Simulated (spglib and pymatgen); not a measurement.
## Ho2SiGe in Amm2

```cif
data_Ge2Ho4Si2
_chemical_formula_sum 'Ho4 Si2 Ge2'
_space_group_name_H-M_alt 'Amm2'
_space_group_IT_number 38
_space_group_name_Hall 'A 2 -2'
_cell_length_a 3.86374
_cell_length_b 4.24513
_cell_length_c 10.54222
_cell_angle_alpha 90.000
_cell_angle_beta 90.000
_cell_angle_gamma 90.000
loop_
_atom_site_label
_atom_site_type_symbol
_atom_site_symmetry_multiplicity
_atom_site_Wyckoff_symbol
_atom_site_fract_x
_atom_site_fract_y
_atom_site_fract_z
_atom_site_occupancy
Ho1 Ho 2 a 0.00000 0.00000 0.86086 1
Ho2 Ho 2 b 0.50000 0.50000 0.64026 1
Si1 Si 2 b 0.50000 0.50000 0.91842 1
Ge1 Ge 2 a 0.00000 0.00000 0.58047 1
```

Task: How many optical modes are there at Γ, of which symmetry, and which show in IR and Raman spectra?

Result: Point group mm2, 4 atoms in the primitive cell, 12 modes. Γ = 4A1 + 4B1 + 4B2. Acoustic: A1 + B1 + B2. IR active: 3A1 + 3B1 + 3B2. Raman active: 3A1 + 3B1 + 3B2. Silent: none. (Labels as in phonopy's character tables, standard setting.)

Task: Which tensor components does the point group allow?

Result: 
```
Item                                                                                   Result
------------------------  -------------------------------------------------------------------
Point group                                                                               mm2
Centre of inversion                                                                        no
Chiral (Sohncke) group                                                                     no
Spontaneous polarisation                                                allowed, components z
Dielectric tensor                                       3 independent; non-zero ε11, ε22, ε33
Piezoelectric tensor                          5 independent; non-zero d15, d24, d31, d32, d33
Elastic tensor            9 independent; non-zero C11, C12, C13, C22, C23, C33, C44, C55, C66
```

(Cartesian frame: a along x, b in the xy plane; Voigt indices.)

Structure: Materials Project mp-1223968, relaxed with DFT. Analysis: spglib and pymatgen, 0.01 Å.
